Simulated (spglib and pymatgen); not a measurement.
Total pair distribution g(r) of the ideal crystal, all pairs weighted alike, broadened by a Gaussian of σ = 0.08 Å:

```
r (Å) | g(r)
      3.0 |  0.00
      3.1 |  0.10
      3.2 | ####### 1.80
      3.3 | ############################ 7.11
      3.4 | ####################### 5.91
      3.5 | #### 1.03
      3.6 |  0.04
      3.7 |  0.00
      3.8 |  0.00
      3.9 |  0.00
      4.0 |  0.00
      4.1 |  0.00
      4.2 |  0.00
      4.3 |  0.00
      4.4 |  0.00
      4.5 | # 0.16
      4.6 | ######### 2.41
      4.7 | ############################## 7.62
      4.8 | #################### 5.05
      4.9 | ### 0.70
      5.0 |  0.02
      5.1 |  0.00
      5.2 |  0.00
      5.3 |  0.00
      5.4 |  0.00
      5.5 |  0.01
      5.6 | # 0.23
      5.7 | ######## 1.98
      5.8 | ############## 3.49
      5.9 | ##### 1.29
      6.0 |  0.10
```

Question: Pick the candidate that matches the pair distribution.
(A) TlBr, Cmcm (No. 63), a = 4.4195 Å, b = 12.4445 Å, c = 4.9718 Å, α = β = γ = 90.00°
(B) LiBr, Fm-3m (No. 225), a = b = c = 5.4454 Å, α = β = γ = 90.00°
(C) TlF, P4/nmm, origin choice 1 (No. 129), a = b = 3.6889 Å, c = 6.2236 Å, α = β = γ = 90.00°
(D) TlBr, Fm-3m (No. 225), a = b = c = 6.6841 Å, α = β = γ = 90.00°

Answer: D, TlBr, Fm-3m (No. 225), a = b = c = 6.6841 Å, α = β = γ = 90.00°

Other candidates: TlBr, DFT-relaxed, Materials Project mp-568949; TlF, DFT-relaxed, Materials Project mp-557835; LiBr, DFT-relaxed, Materials Project mp-23259.

Structure: Materials Project mp-568560, relaxed with DFT. (spglib and pymatgen; tolerance 0.01 Å.)
